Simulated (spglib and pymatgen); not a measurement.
Space group P4₂/nmc, origin choice 1 (No. 137); a = 5.044 Å, b = 5.044 Å, c = 7.033 Å, α = 90.00°, β = 90.00°, γ = 90.00°

| atom | site | symmetry | x | y | z |
|---|---|---|---|---|---|
| Ce | 2b | -4m2 | 0.0000 | 0.0000 | 0.5000 |
| Co | 8g | .m. | 0.0000 | 0.2479 | 0.1375 |
| B | 8g | .m. | 0.3268 | 0.0000 | 0.1582 |

How many optical modes are there at Γ, of which symmetry, and which show in IR and Raman spectra?

Point group 4/mmm, 18 atoms in the primitive cell, 54 modes. Γ = 4A1g + 2A2g + 5B1g + 2B2g + 7Eg + 2A1u + 5A2u + 2B1u + 4B2u + 7Eu. Acoustic: A2u + Eu. IR active: 4A2u + 6Eu. Raman active: 4A1g + 5B1g + 2B2g + 7Eg. Silent: 2A2g + 2A1u + 2B1u + 4B2u. (Labels as in phonopy's character tables, standard setting.)

Coordinates from mp-22165 of the Materials Project (computed, not measured). Analysis: spglib and pymatgen, 0.01 Å.
